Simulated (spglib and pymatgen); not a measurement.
Sr₂Al₇Ge: tetragonal, a = 4.4731 Å, b = 4.4731 Å, c = 11.0878 Å, α = 90.00°, β = 90.00°, γ = 90.00°.

Problem. Give the spacings of the planes (331) and (1 -1 3) and the angle between them.

Solution. d(331) = 1.050 Å, d(1 -1 3) = 2.403 Å, angle between normals 86.5°; both lie in the zone [5 -4 -3].

Problem. Compute d for (3 -1 1) and (320) and their interplanar angle.

Solution. d(3 -1 1) = 1.403 Å, d(320) = 1.241 Å, angle between normals 52.5°; both lie in the zone [-2 3 9].

Problem. Give the spacings of the planes (2 -1 3) and (3 -1 3) and the angle between them.

Solution. d(2 -1 3) = 1.759 Å, d(3 -1 3) = 1.321 Å, angle between normals 10.5°; both lie in the zone [031].

Coordinates from mp-1218856 of the Materials Project (computed, not measured). Worked out with spglib and pymatgen to 0.01 Å.
